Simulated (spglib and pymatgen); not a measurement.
# Lu(Ni₂P)₂: one structure

Lu(Ni2P)2: tetragonal, a = 7.0112 Å, b = 7.0112 Å, c = 3.5795 Å, α = 90.00°, β = 90.00°, γ = 90.00°.

Q: Give the spacings of the planes (312) and (-1 3 0) and the angle between them.

A: d(312) = 1.393 Å, d(-1 3 0) = 2.217 Å, angle between normals 90.0°; both lie in the zone [-3 -1 5].

Q: Give the spacings of the planes (313) and (1 2 -1) and the angle between them.

A: d(313) = 1.051 Å, d(1 2 -1) = 2.359 Å, angle between normals 109.2°; both lie in the zone [-7 6 5].

Q: Compute d for (3 -2 0) and (231) and their interplanar angle.

A: d(3 -2 0) = 1.945 Å, d(231) = 1.709 Å, angle between normals 90.0°; both lie in the zone [-2 -3 13].

Structure: Materials Project mp-1104272, relaxed with DFT. (spglib and pymatgen; tolerance 0.01 Å.)
